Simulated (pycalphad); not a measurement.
Source of the numbers: pycalphad with the COST 507 light-alloy database (1999); pressure 1 atm. The data set is of 1999 and partly superseded. Phase fractions are per mole of atoms.

Question: Give the equilibrium state of Cu-19.2Y (at.%) at 527 °C.

Answer: 
```
T = 800.00 K, P = 101325 Pa, N = 1 mol of atoms
G = -51661 J/mol, H = -3756 J/mol, S = 59.88 J/(mol K)  (SER reference)
chemical potentials (J/mol): Cu -35111, Y -121306
phase             fraction      x(Cu)       x(Y)
CU4Y                0.8368     0.8000     0.2000
CU6Y                0.1632     0.8490     0.1510
```

Database names, with the compositions (at.%) that they take in these runs: CU4Y: Cu 80 Y 20; CU6Y: Cu 84 Y 15.
